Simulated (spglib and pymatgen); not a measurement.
Space group Pnma (No. 62); a = 11.1011 Å, b = 5.2535 Å, c = 6.5792 Å, α = β = γ = 90.00°

| atom | site | symmetry | x | y | z |
|---|---|---|---|---|---|
| Ti | 4c | .m. | 0.0571 | 0.2500 | 0.8426 |
| S | 4c | .m. | 0.3450 | 0.2500 | 0.0241 |
| O | 4c | .m. | 0.0910 | 0.7500 | 0.3283 |
| O | 4a | -1 | 0.0000 | 0.0000 | 0.0000 |
| O | 4c | .m. | 0.2153 | 0.2500 | 0.9794 |
| O | 8d | 1 | 0.3738 | 0.0198 | 0.1368 |

### Question
Decompose the zone-centre vibrations into irreducible representations and say which are IR or Raman active.

### Answer
Point group mmm, 28 atoms in the primitive cell, 84 modes. Γ = 11Ag + 7B1g + 11B2g + 7B3g + 10Au + 14B1u + 10B2u + 14B3u. Acoustic: B1u + B2u + B3u. IR active: 13B1u + 9B2u + 13B3u. Raman active: 11Ag + 7B1g + 11B2g + 7B3g. Silent: 10Au. (Labels as in phonopy's character tables, standard setting.)

Coordinates from mp-554944 of the Materials Project (computed, not measured). Worked out with spglib and pymatgen to 0.01 Å.
